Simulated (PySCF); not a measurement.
Gas-phase reaction: C2F6 → C2F4 + F2

Method: PySCF energies plus ideal-gas RRHO corrections (1 bar). † marks an energy on the PBE0/def2-TZVP geometry and frequencies; other levels use their own. MP2 and CCSD(T) freeze the core. 6-31G* has spherical d functions here. All species are closed-shell singlets. B3LYP is the form with VWN-RPA correlation. MP2 isn't extrapolated to the basis-set limit. CCSD(T) isn't extrapolated to the basis-set limit.

```tsv
level	ΔH°(298 K), kJ
B3LYP/6-31G*	669
B3LYP/def2-TZVP†	…
BLYP/def2-TZVP†	…
CCSD(T)/def2-SVP†	694
HF/6-31G*	760
HF/def2-TZVP†	…
MP2/def2-TZVPP†	705
PBE0/def2-QZVP†	669
LDA/def2-TZVP†	698
ωB97M-V/def2-TZVP†	…
```

### Question
What belongs in the gaps?

### Answer

- B3LYP/def2-TZVP†, ΔH°(298 K), kJ: 638
- BLYP/def2-TZVP†, ΔH°(298 K), kJ: 590
- HF/def2-TZVP†, ΔH°(298 K), kJ: 734
- ωB97M-V/def2-TZVP†, ΔH°(298 K), kJ: 680
